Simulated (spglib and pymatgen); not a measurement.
**Ca4As2O in I4/mmm**

Space group I4/mmm (No. 139); a = b = 4.5461 Å, c = 15.4064 Å, α = β = γ = 90.00°

```
atom  site  symmetry       x       y       z
----  ----  --------  ------  ------  ------
Ca      4e       4mm  0.0000  0.0000  0.3286
Ca      4c      mmm.  0.0000  0.5000  0.0000
As      4e       4mm  0.0000  0.0000  0.1369
O       2b     4/mmm  0.0000  0.0000  0.5000
```

Expand the sites to the full conventional cell.

14 atoms, in fractional coordinates:

```tsv
atom	x	y	z
Ca	0.0000	0.0000	0.3286
Ca	0.0000	0.0000	0.6714
Ca	0.5000	0.5000	0.1714
Ca	0.5000	0.5000	0.8286
Ca	0.0000	0.5000	0.0000
Ca	0.0000	0.5000	0.5000
Ca	0.5000	0.0000	0.0000
Ca	0.5000	0.0000	0.5000
As	0.0000	0.0000	0.1369
As	0.0000	0.0000	0.8631
As	0.5000	0.5000	0.3631
As	0.5000	0.5000	0.6369
O	0.0000	0.0000	0.5000
O	0.5000	0.5000	0.0000
```

Coordinates from mp-8789 of the Materials Project (computed, not measured). Worked out with spglib and pymatgen to 0.01 Å.
